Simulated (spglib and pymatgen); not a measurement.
Space group C2 (No. 5); a = 7.8943 Å, b = 13.5420 Å, c = 7.8228 Å, α = γ = 90.00°, β = 109.92°

```tsv
atom	site	symmetry	x	y	z
Na	2a	2	0.0000	0.6672	0.0000
Na	2b	2	0.5000	0.6709	0.5000
Na	2a	2	0.0000	0.3332	0.0000
Gd	2a	2	0.0000	0.9994	0.0000
I	4c	1	0.2380	0.0016	0.7610
I	4c	1	0.2424	0.8396	0.2419
I	4c	1	0.2393	0.1596	0.2441
```

Question: Which lines does a powder of this crystal give with Cu Kα radiation (λ = 1.54184 Å)?

Answer: Simulated powder pattern, Cu Kα, λ = 1.54184 Å (kinematic, ideal powder, no thermal factors, no anomalous dispersion; the 30 strongest lines at most, above 1 %, up to 2θ = 90°):

| 2θ (°) | d (Å) | I/Imax (%) | hkl |
|---|---|---|---|
| 12.03 | 7.355 | 18 | (001) |
| 13.08 | 6.771 | 7.3 | (020) |
| 13.60 | 6.509 | 18 | (110) |
| 15.25 | 5.811 | 8.6 | (-1 1 1) |
| 17.81 | 4.981 | 7.2 | (021) |
| 23.98 | 3.711 | 22 | (200)+(-1 1 2) |
| 24.08 | 3.695 | 41 | (-1 3 1) |
| 24.20 | 3.677 | 21 | (002) |
| 27.73 | 3.217 | 51 | (-2 0 2) |
| 27.96 | 3.191 | 100 | (131) |
| 39.65 | 2.273 | 38 | (-3 3 1) |
| 39.93 | 2.258 | 37 | (-1 3 3) |
| 39.94 | 2.257 | 19 | (060) |
| 39.96 | 2.256 | 19 | (202) |
| 46.90 | 1.937 | 6.1 | (-3 3 3) |
| 47.08 | 1.930 | 6.3 | (331) |
| 47.13 | 1.928 | 6.2 | (260) |
| 47.25 | 1.924 | 6.2 | (062) |
| 47.33 | 1.921 | 6.3 | (133) |
| 49.10 | 1.856 | 10.0 | (400) |
| 49.32 | 1.848 | 20 | (-2 6 2) |
| 49.58 | 1.839 | 9.9 | (004) |
| 57.28 | 1.608 | 6.0 | (-4 0 4) |
| 57.78 | 1.596 | 12 | (262) |
| 64.72 | 1.440 | 8.1 | (-5 3 3) |
| 65.08 | 1.433 | 8.2 | (460) |
| 65.12 | 1.432 | 8.1 | (-3 3 5) |
| 65.38 | 1.427 | 8.1 | (191) |
| 65.40 | 1.427 | 8.3 | (333) |
| 65.47 | 1.426 | 8.1 | (064) |

Structure: Materials Project mp-675237, relaxed with DFT. By spglib and pymatgen, symprec 0.01 Å.
